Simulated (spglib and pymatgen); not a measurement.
RbFeF4: orthorhombic, a = 7.8204 Å, b = 7.8389 Å, c = 6.3324 Å, α = 90.00°, β = 90.00°, γ = 90.00°.

Compute d for (120) and (001) and their interplanar angle.

d(120) = 3.504 Å, d(001) = 6.332 Å, angle between normals 90.0°; both lie in the zone [2 -1 0].

Give the spacings of the planes (230) and (3 -1 -2) and the angle between them.

d(230) = 2.173 Å, d(3 -1 -2) = 1.949 Å, angle between normals 78.0°; both lie in the zone [-6 4 -11].

Compute d for (-2 3 3) and (2 -1 0) and their interplanar angle.

d(-2 3 3) = 1.514 Å, d(2 -1 0) = 3.499 Å, angle between normals 127.2°; both lie in the zone [3 6 -4].

The structure is the DFT-relaxed one (GGA, GGA+U or r2SCAN) of Materials Project entry mp-619475. (spglib and pymatgen; tolerance 0.01 Å.)
